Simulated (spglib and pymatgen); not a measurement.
Ba(SiIr)2 in P2₁/c

Space group P2₁/c (No. 14); a = 7.9304 Å, b = 6.7343 Å, c = 7.7555 Å, α = 90.00°, β = 91.81°, γ = 90.00°

| atom | site | symmetry | x | y | z |
|---|---|---|---|---|---|
| Ba | 4e | 1 | 0.7649 | 0.3814 | 0.0019 |
| Si | 4e | 1 | 0.0738 | 0.4190 | 0.3718 |
| Si | 4e | 1 | 0.4361 | 0.1481 | 0.1863 |
| Ir | 4e | 1 | 0.3790 | 0.3947 | 0.3859 |
| Ir | 4e | 1 | 0.1372 | 0.1665 | 0.1702 |

Q: Do the factor-group analysis of the Γ-point phonons.

A: Point group 2/m, 20 atoms in the primitive cell, 60 modes. Γ = 15Ag + 15Bg + 15Au + 15Bu. Acoustic: Au + 2Bu. IR active: 14Au + 13Bu. Raman active: 15Ag + 15Bg. Silent: none. (Labels as in phonopy's character tables, standard setting.)

The structure is the DFT-relaxed one (GGA, GGA+U or r2SCAN) of Materials Project entry mp-14561. (spglib and pymatgen; tolerance 0.01 Å.)
